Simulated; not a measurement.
DFT, PBE, plane waves, the program's default PAW files: Hf2Hg, supercell, atoms displaced (from the phase in space group 139, mp-1018154) (Hf4Hg2), 6 atoms. Basis and mesh were picked for this test and aren't claimed converged.

```yaml
cell: 6.26, 12.52, 6.26 Å; 149.2, 149.2, 44.2°
distance_to_the_nearest_atom: 2.95 to 3.04 Å
task: single point
k mesh: 6×4×8
hamiltonian.xc: pbe
kind_of_files: paw
scf.occupations.method: fermi_dirac
scf.occupations.width: 0.2 eV
output.forces: true
binding of workers (--pin): off
k-point pools (--kpoint-pools): 1
memory maximum (--max-ram): 8GiB
accuracy: medium (default)
basis.precision: auto (default)
basis.xc_grid: 2 (default)
scf.eigensolver.kind: auto (default)
scf.convergence.dr2_threshold: 1.28672e-07 (default)
scf.lower_state_search: light (default)
k-points after symmetry: 100
bands_at_the_start: 85
electrons: 144
plane waves at Γ: 2495
cutoff (eV): 420
FFT grid: 24×45×45
symmetry_operations: 1
```

Settings of this run: scf.mixing.algorithm = anderson, scf.mixing.preconditioner = auto, scf.mixing.ndim = 1, scf.algorithm = auto; 4 threads.

| iteration | dr2 (eV) | Hψ |
|---|---|---|
| 1 | 1.11e-2 | 24530 |
| 2 | 5.06e-3 | 11901 |
| 3 | 2.37e-3 | 8500 |
| 4 | 1.16e-3 | 8500 |
| 5 | 5.82e-4 | 8502 |
| 6 | 3.03e-4 | 8506 |
| 7 | 1.59e-4 | 8617 |
| 8 | 8.60e-5 | 8903 |
| 9 | 4.67e-5 | 10014 |
| 10 | 2.61e-5 | 8500 |
| 11 | 1.46e-5 | 8500 |
| 12 | 8.21e-6 | 8500 |
| 13 | 4.67e-6 | 8500 |
| 14 | 2.66e-6 | 8500 |
| 15 | 1.53e-6 | 8500 |
| 16 | 8.77e-7 | 8500 |
| 17 | 5.09e-7 | 8500 |
| 18 | 2.93e-7 | 8500 |
| 19 | 1.71e-7 | 8500 |
| 20 | 9.74e-8 | 23578 |

It converged after 20 SCF iterations.

Question: The cycle is slow. Which setting should be changed?

Answer: This is not unique; one that fits is scf.mixing.ndim = not set (9 SCF iterations) or scf.mixing.ndim = 4 (9 SCF iterations) or scf.mixing.ndim = 16 (9 SCF iterations), all else kept. With more settings changed, the fewest of all runs of this system: scf.mixing.algorithm = auto (default), scf.mixing.ndim = not set, scf.algorithm = direct_min (5). In that run the program took: scf.eigensolver.kind band_cg, --slots 4. The first change moves the result by: energy under 0.001 meV/atom, forces (largest component) 0.097 meV/Å. Counts are of single runs.

Keys are those of the program.
